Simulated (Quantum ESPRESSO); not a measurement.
Quantum ESPRESSO run on MgSe (I4mm, 2 atoms in the cell): self-consistent single point.

Level of theory: PBE, SSSP 1.1.2 efficiency (PBE) pseudopotentials (plane waves; Quantum ESPRESSO).

The change in words: lattice scaled by 0.98; K_POINTS: automatic 8 8 8 0 0 0 → automatic 13 13 13 0 0 0. Reference geometry:
```
MgSe
1.0
    0.00000     2.74365     2.74365
    2.74365     0.00000     2.74365
    2.74365     2.74365     0.00000
Mg Se
1 1
Direct
  0.00911   0.00911   0.99089
  0.50000   0.50000   0.50000
```

Reference input (self-consistent single point, DFT, PBE, plane waves, SSSP 1.1.2 efficiency (PBE) pseudopotentials): ecutwfc = 40 Ry; ecutrho = 320 Ry; occupations = smearing; smearing = fd; degauss = 0.00147 Ry; potentials = {Mg: Mg.pbe-n-kjpaw_psl.0.3.0.UPF, Se: Se_pbe_v1.uspp.F.UPF}; K_POINTS = automatic 8 8 8 0 0 0; conv_thr = 1e-08 Ry; mixing_beta = 0.3. This run's input differs from it in these lines:

```diff
@@ -26,10 +26,10 @@
 ATOMIC_POSITIONS {bohr}
-Mg    0.00000000    0.00000000    0.09448683
-Se    5.18474708    5.18474708    5.18474708
+Mg    0.00000000    0.00000000    0.09259709
+Se    5.08105214    5.08105214    5.08105214
 K_POINTS {automatic}
-8 8 8  0 0 0
+13 13 13  0 0 0
 CELL_PARAMETERS {bohr}
-   0.00000000     5.18474708     5.18474708
-   5.18474708     0.00000000     5.18474708
-   5.18474708     5.18474708     0.00000000
+   0.00000000     5.08105214     5.08105214
+   5.08105214     0.00000000     5.08105214
+   5.08105214     5.08105214     0.00000000
```

Output (repeated stretches shortened):

```
     Self-consistent Calculation

     iteration #  1     ecut=    40.00 Ry     beta= 0.30

     Threshold (ethr) on eigenvalues was too large:
     Diagonalizing with lowered threshold

     total energy              =     -77.39775321 Ry
     estimated scf accuracy    <       0.06173884 Ry

     iteration #  2     ecut=    40.00 Ry     beta= 0.30

     total energy              =     -77.39606835 Ry
     estimated scf accuracy    <       0.01477389 Ry

     iteration #  3     ecut=    40.00 Ry     beta= 0.30

     total energy              =     -77.39813314 Ry
     estimated scf accuracy    <       0.00112637 Ry

   [... 3 blocks of this kind left out ...]

     iteration #  7     ecut=    40.00 Ry     beta= 0.30

     total energy              =     -77.39842578 Ry
     estimated scf accuracy    <       0.00000002 Ry

     iteration #  8     ecut=    40.00 Ry     beta= 0.30
     End of self-consistent calculation

     Number of k-points >= 100: set verbosity='high' to print the bands.

     the Fermi energy is     6.8688 ev

!    total energy              =     -77.39842582 Ry
     estimated scf accuracy    <          3.0E-09 Ry
     smearing contrib. (-TS)   =      -0.00000000 Ry
     internal energy E=F+TS    =     -77.39842582 Ry

     convergence has been achieved in   8 iterations

     Forces acting on atoms (cartesian axes, Ry/au):

     atom    1 type  1   force =     0.00000000    0.00000000   -0.00594865
     atom    2 type  2   force =     0.00000000    0.00000000    0.00594865

     Total force =     0.008413     Total SCF correction =     0.000005

          total   stress  (Ry/bohr**3)                   (kbar)     P=       49.41
   0.00032952   0.00000000   0.00000000           48.47        0.00        0.00
   0.00000000   0.00032952   0.00000000            0.00       48.47        0.00
   0.00000000   0.00000000   0.00034869            0.00        0.00       51.29

   JOB DONE.
```

The run converged in 8 iterations. Against the reference run the free energy rises by 20.0 meV/atom, the pressure goes from 0.58 to 4.94 GPa, the largest force goes from 0.109 to 0.153 eV/Å and the gap on the mesh goes from 1.763 to 1.926 eV.

The starting cell has typed, rounded lattice constants, without a prior relaxation at this level. Its lattice was rescaled by up to half a per cent. One atom was moved a little off its site on purpose. For this run, on top of that: lattice scaled by 0.98. With a pressure of about 5 GPa the cell is away from its equilibrium volume at this level. Another mesh or the band path of this cell gives a smaller gap, so this value is not converged in the mesh.

Cost on one core of a shared machine: roughly 30 s.
